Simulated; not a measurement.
**Unnamed-code run on Sc2Si2Pt3 (P1, 14 atoms in the cell): self-consistent single point**

Method: r2SCAN, default PAW files made with PBE (plane waves; the unnamed code).

Input as run:

Input for the unnamed code:
```yaml
# Sc2Si2Pt3
crystal:
  lattice:
    - [6.38245000, 0.00000000, 0.00000000]
    - [0.00000000, 8.68988000, 0.00000000]
    - [0.00000000, 0.00000000, 4.05318000]
  atoms:
    - { symbol: Sc, position: [0.88262600, 0.32890700, 0.01319800] }
    - { symbol: Sc, position: [0.11965100, 0.67425000, 0.01364600] }
    - { symbol: Sc, position: [0.39208800, 0.17236000, 0.00115700] }
    - { symbol: Sc, position: [0.61552800, 0.83552000, -0.00417800] }
    - { symbol: Si, position: [0.58754100, 0.34975600, 0.50248100] }
    - { symbol: Si, position: [0.42255800, 0.63812200, 0.47711900] }
    - { symbol: Si, position: [0.06938000, 0.15791600, 0.49193100] }
    - { symbol: Si, position: [0.92922700, 0.85156900, 0.50548600] }
    - { symbol: Pt, position: [0.69038900, 0.09183700, 0.50002000] }
    - { symbol: Pt, position: [0.29644600, 0.91116500, 0.50223400] }
    - { symbol: Pt, position: [0.18458800, 0.39997400, 0.50598800] }
    - { symbol: Pt, position: [0.81606600, 0.58265500, 0.50925800] }
    - { symbol: Pt, position: [0.47856600, 0.49889000, -0.01739900] }
    - { symbol: Pt, position: [0.01534600, 0.00707800, -0.00094200] }
basis:
  ecutwfc: 500.0 eV
kpoints:
  mp_grid: { grid: [4, 3, 5] }
hamiltonian:
  xc: r2scan
  pseudopotentials: { kind: paw }
scf:
  occupations: { method: fermi_dirac, width: 0.1 eV }
output:
  forces: true
  eigenvalues: true
  stress: true
```

Log, with long lists cut:

```
WARN dft: RAYON_NUM_THREADS=1 ignored (pool sized by the plan → 1); use --threads N
Pseudopotentials: kind: paw
Pseudopotential: Sc, paw, valence charge 11
Pseudopotential: Si, paw, valence charge 4
Pseudopotential: Pt, paw, valence charge 18
Crystal: 14 atoms, lattice volume = 224.800 Å³
Basis set: ecut = 500 eV, 5723 PW (Γ), exchange–correlation on 192×256×120 points (64 copies of the dense FFT grid, shifted against one another)
Bands: 101, of which v1, the nominal top of the filled ones, is band 84 counted from 1 (83 counted from 0)
Symmetry: 1 space group operations
Space group: P1 (ITA 1), of the structure as read, at distance tolerance 6.1e-5 Å
k-points: 31 of 60 (time reversal used)
PAW frozen core: Sc, regenerated for the run's functional
PAW frozen core: Si, regenerated for the run's functional
PAW frozen core: Pt, regenerated for the run's functional
Initial density: superposition of atomic densities (neutral atoms: chi_scale 0, normalization atom), corrected by the library's trained network
Initial wavefunctions: pseudopotential atomic-orbital guess
Eigensolver: davidson
Functional: x = r2scan, c = r2scan; τ floored in thin density (d = 2e-4 eV/Å³)
SCF iter   1: F=—  HF=-86356.675408 eV  |F-HF|=—  |Δ(HF+E_count)|=         —  Δρ=1.91e-2  dr2=1.56e0  dr2_τ=2.69e-1  ethr=1.77e-3  ⟨swp⟩=5.6  Hψ=11288  notcnv=0
all-band conjugate gradients solve this SCF's bands
preconditioner: auto → Kerker (q_TF=auto, 2.599 Å⁻¹)
SCF iter   2: F=—  HF=-86356.655883 eV  |F-HF|=—  |Δ(HF+E_count)|=   1.95e-2  Δρ=5.22e-3  dr2=8.50e-2  dr2_τ=4.32e-2  ethr=9.27e-4  ⟨swp⟩=3.2  Hψ=5785  notcnv=0  defer=39
SCF iter   3: F=—  HF=-86356.668420 eV  |F-HF|=—  |Δ(HF+E_count)|=   1.25e-2  Δρ=3.05e-3  dr2=2.12e-2  dr2_τ=7.73e-4  ethr=5.06e-5  ⟨swp⟩=2.0  Hψ=3274  notcnv=0  defer=39
SCF iter   4: F=—  HF=-86356.671771 eV  |F-HF|=—  |Δ(HF+E_count)|=   3.35e-3  Δρ=5.70e-4  dr2=1.24e-3  dr2_τ=6.72e-5  ethr=1.26e-5  ⟨swp⟩=2.7  Hψ=5503  notcnv=0  defer=39
SCF iter   5: F=—  HF=-86356.672133 eV  |F-HF|=—  |Δ(HF+E_count)|=   3.63e-4  Δρ=2.30e-4  dr2=2.15e-4  dr2_τ=2.08e-5  ethr=7.35e-7  ⟨swp⟩=2.0  Hψ=4398  notcnv=0  defer=39
SCF iter   6: F=—  HF=-86356.672169 eV  |F-HF|=—  |Δ(HF+E_count)|=   3.62e-5  Δρ=8.60e-5  dr2=3.51e-5  dr2_τ=3.81e-6  ethr=1.28e-7  ⟨swp⟩=2.0  Hψ=4353  notcnv=0  defer=39
SCF iter   7: F=—  HF=-86356.672482 eV  |F-HF|=—  |Δ(HF+E_count)|=   3.13e-4  Δρ=4.07e-5  dr2=7.41e-6  dr2_τ=7.46e-7  ethr=2.09e-8  ⟨swp⟩=2.0  Hψ=4356  notcnv=0  defer=39
SCF iter   8: F=—  HF=-86356.672483 eV  |F-HF|=—  |Δ(HF+E_count)|=   5.84e-7  Δρ=1.24e-5  dr2=9.17e-7  dr2_τ=7.05e-8  ethr=4.41e-9  ⟨swp⟩=2.0  Hψ=4464  notcnv=0  defer=39
SCF iter   9: F=—  HF=-86356.672483 eV  |F-HF|=—  |Δ(HF+E_count)|=   4.40e-8  Δρ=5.29e-6  dr2=1.47e-7  dr2_τ=9.81e-9  ethr=5.46e-10  ⟨swp⟩=2.0  Hψ=4909  notcnv=0  defer=39
SCF iter  10: F=-86356.672483 eV  HF=-86356.672483 eV  |F-HF|=1.81e-8  |Δ(HF+E_count)|=   1.04e-8  Δρ=2.59e-6  dr2=4.04e-8  dr2_τ=2.22e-9  ethr=5.95e-11  ⟨swp⟩=9.9  Hψ=10882  notcnv=0
SCF 1 converged in 10 iterations: F = -86356.672483 eV  dr2 = 4.04e-8
SCF converged after 10 iterations
Free energy (F): -86356.672483 eV
Harris-Foulkes:  -86356.672483 eV  (|F-HF|=1.81e-8)
Internal energy: -86356.575594 eV  (E = F + TS)
E sigma→0 (E₀):  -86356.624038 eV
Entropy (-TS):   -0.096889 eV (-6.921 meV/atom)
Fermi energy:    16.527671 eV
--- Per-component energies (eV) ---
  E_band       = -1940.506452
  E_kinetic    = 5058.549664
  E_local      = -15238.729403  (includes V_loc(G=0)·N_el)
  E_nonlocal   = 1614.108893
  E_hartree    = 5775.701678
  E_xc         = -2129.607085
  E_vxc        = -2827.190317  (∫ρ·V_xc dr)
  E_paw        = -62808.548366  (= ΣΔE_a)
  E_vpaw       = -2277.770913  (= ΣTr[D̂ρ^β])
  E_aug_tail   = 0.000937  (compensation charges beyond the density's cutoff)
  E_vtau       = 179.114308  (kinetic-family band-sum trace: ∫τ·v_τ [+ j·A + Jᵃ·Aᵃ] dr)
  E_ewald      = -18625.403246
  E_core_change = -2.648666  (= ΣΔE_core)
  E_smearing   = -0.096889  (= −TS)
  E_closure    = -0.000000  (closes the sum)
  Σ components = -86356.672483   (vs F -86356.672483, Δ=0.00e0)
--- Forces (eV/Å), atoms counted from 1 ---
  atom   1  Sc     0.41015429     0.31350831    -0.52287195
  atom   2  Sc    -0.66706909    -0.02430572    -0.54184137
  atom   3  Sc    -0.12022974    -0.09567598    -0.08162940
  atom   4  Sc    -0.39595370    -0.38156166    -0.02549282
  atom   5  Si    -0.98532372     0.52708022    -0.32051183
  atom   6  Si     0.31154756     1.16513913     0.90118772
  atom   7  Si    -0.09048185    -1.65962803     0.60036250
  atom   8  Si    -0.34425901    -0.04070481    -0.12845210
  atom   9  Pt     0.24102386    -0.93755382    -0.01082746
  atom  10  Pt     1.36510905    -0.34089345    -0.12905436
  atom  11  Pt     0.58622245     1.49891527    -0.26645532
  atom  12  Pt    -0.41978214     0.43090317    -0.16772620
  atom  13  Pt     1.20474879    -0.27226686     0.69233498
  atom  14  Pt    -1.09571258    -0.18294326     0.00098907
  max |Σ_I F_I| component: 1.25e-5 eV/Å
--- Stress (GPa, compression-positive) ---
        1.673490       0.043128       0.240843
        0.043128       1.564790       0.566700
        0.240843       0.566700       0.862674
  P = ⅓ Tr σ = 1.3670 GPa (13.670 kbar)
  The stress holds the Pulay correction. Without it, at fixed plane waves, as pw.x and ABINIT print it: P = 1.2984 GPa
--- Band table (eV; the first three rows and the last of 31) ---
  k-point 0: bands = ["-84.9416", "-84.9289", "-84.5905", "-84.5085", "-84.4354", "-84.4187", "-38.7463", "-38.7361", "-38.5603", "-38.5477", "-38.4166", "-38.3919", "-38.3410", "-38.3188", "-38.2044", "-38.1758", "-38.1370", "-38.1141", "-38.0654", [...]
  k-point 1: bands = ["-84.9416", "-84.9289", "-84.5905", "-84.5085", "-84.4354", "-84.4187", "-38.7488", "-38.7390", "-38.5602", "-38.5474", "-38.4139", "-38.3864", "-38.3426", "-38.3234", "-38.2033", "-38.1761", "-38.1385", "-38.1134", "-38.0657", [...]
  k-point 2: bands = ["-84.9415", "-84.9289", "-84.5905", "-84.5086", "-84.4355", "-84.4187", "-38.7528", "-38.7437", "-38.5600", "-38.5471", "-38.4090", "-38.3751", "-38.3458", "-38.3334", "-38.2018", "-38.1764", "-38.1403", "-38.1123", "-38.0659", [...]
  k-point 30: bands = ["-84.9416", "-84.9289", "-84.5905", "-84.5085", "-84.4354", "-84.4187", "-38.7488", "-38.7390", "-38.5602", "-38.5475", "-38.4138", "-38.3856", "-38.3434", "-38.3249", "-38.2013", "-38.1761", "-38.1396", "-38.1117", [...]
```

The run converged in 10 iterations.

The starting cell comes from a database of computed structures (which also holds hypothetical and non-ambient phases and stackings), without a prior relaxation at this level. Its atoms were displaced at random from the sites of space group no. 55. Spin-orbit coupling is off. Spin polarisation is off. Forces in this geometry exceed 1 eV/Å. The unnamed code's pressure includes its estimate of the finite-basis (Pulay) stress.

Cost on one core of a shared machine: roughly 2 min.
